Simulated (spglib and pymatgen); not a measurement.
# PrHo3S6: a form to analyse

An unreduced description of a crystal follows.

```yaml
crystal:
  lattice:
    - [-4.70505, 13.94952, 10.66763]
    - [1.63853, 2.53489, -2.59205]
    - [-1.73385, -3.83751, -10.95573]
  atoms:
    - { symbol: Ho, position: [0.15040, 0.99575, 0.23078] }
    - { symbol: Ho, position: [0.56120, 0.92595, 0.80058] }
    - { symbol: Ho, position: [0.89600, 0.97005, 0.25648] }
    - { symbol: Ho, position: [0.56480, 0.06355, 0.16298] }
    - { symbol: Ho, position: [0.97560, 0.99375, 0.73278] }
    - { symbol: Ho, position: [0.23000, 0.01945, 0.70708] }
    - { symbol: Pr, position: [0.36780, 0.48935, 0.23718] }
    - { symbol: Pr, position: [0.75820, 0.50015, 0.72638] }
    - { symbol: S, position: [0.52650, 0.66185, 0.56468] }
    - { symbol: S, position: [0.31180, 0.29875, 0.42778] }
    - { symbol: S, position: [0.79120, 0.75015, 0.97638] }
    - { symbol: S, position: [0.67480, 0.15515, 0.07138] }
    - { symbol: S, position: [0.12160, 0.79155, 0.43498] }
    - { symbol: S, position: [0.45120, 0.83435, 0.89218] }
    - { symbol: S, position: [0.15580, 0.23385, 0.99268] }
    - { symbol: S, position: [0.33480, 0.23935, 0.98718] }
    - { symbol: S, position: [0.59950, 0.32765, 0.39888] }
    - { symbol: S, position: [0.81420, 0.69075, 0.53578] }
    - { symbol: S, position: [0.97020, 0.75565, 0.97088] }
    - { symbol: S, position: [0.00440, 0.19795, 0.52858] }
```

### Question
Reduce this cell to its standard setting and name the space group.

### Answer
Monoclinic, point group 2/m, Pearson symbol mP20; the primitive cell holds 20 atoms. Sites, in one of the equivalent choices of origin:

Space group P2₁/m (No. 11); a = 11.042 Å, b = 3.979 Å, c = 11.312 Å, α = γ = 90.00°, β = 108.83°

```
atom  site  symmetry       x       y       z
----  ----  --------  ------  ------  ------
Pr      2e         m  0.5494  0.7500  0.1952
Ho      2e         m  0.1794  0.7500  0.0018
Ho      2e         m  0.0583  0.2500  0.6670
Ho      2e         m  0.3384  0.2500  0.4126
S       2e         m  0.0222  0.2500  0.8882
S       2e         m  0.3028  0.7500  0.2512
S       2e         m  0.1054  0.2500  0.4414
S       2e         m  0.5819  0.2500  0.4072
S       2e         m  0.7664  0.2500  0.2282
S       2e         m  0.3806  0.2500  0.0365
```

Structure: Materials Project mp-1188730, relaxed with DFT. Analysis: spglib and pymatgen, 0.01 Å.
